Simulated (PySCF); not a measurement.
Gas-phase reaction: SnCl4 + SnH4 → 2 SnHCl + 2 HCl

Method: PySCF energies plus ideal-gas RRHO corrections (1 bar). † marks an energy on the PBE0/def2-TZVP geometry and frequencies; other levels use their own. CCSD(T) freezes the core. All species are closed-shell singlets. Sn: scalar-relativistic def2 core potential, no spin-orbit coupling. SnHCl: computed as isolated molecules; such fragments, hydroxides, amides, oligomers or adducts are transient or little studied in the gas. CCSD(T) isn't extrapolated to the basis-set limit; its ΔH°(298 K) is 204.2 kJ in def2-SVP and 202.8 kJ in def2-TZVPP. The harmonic model lacks anharmonicity and excited electronic states, which grow with temperature; levels with a mode under 35 cm⁻¹ are left out. Soft modes under 120 cm⁻¹ make the harmonic entropy rough for SnCl4.

```json
[
 {"level": "BLYP/def2-TZVP†", "ΔE electronic, kJ": "118", "ΔH°(298 K), kJ": "111", "ΔS°(298 K), J/K": "325", "ΔG°(1200 K), kJ": "-268"},
 {"level": "CCSD(T)/def2-SVP†", "ΔE electronic, kJ": "212", "ΔH°(298 K), kJ": "204", "ΔS°(298 K), J/K": "325", "ΔG°(1200 K), kJ": "-175"},
 {"level": "HF/def2-TZVP†", "ΔE electronic, kJ": "197", "ΔH°(298 K), kJ": "189", "ΔS°(298 K), J/K": "325", "ΔG°(1200 K), kJ": "-190"},
 {"level": "PBE/def2-SVP", "ΔE electronic, kJ": "188", "ΔH°(298 K), kJ": "181", "ΔS°(298 K), J/K": "322", "ΔG°(1200 K), kJ": "-194"},
 {"level": "PBE0/def2-TZVP", "ΔE electronic, kJ": "204", "ΔH°(298 K), kJ": "196", "ΔS°(298 K), J/K": "325", "ΔG°(1200 K), kJ": "-183"}
]
```
ΔH° is lowest at BLYP/def2-TZVP† and highest at CCSD(T)/def2-SVP†. No reference value is set beside these.
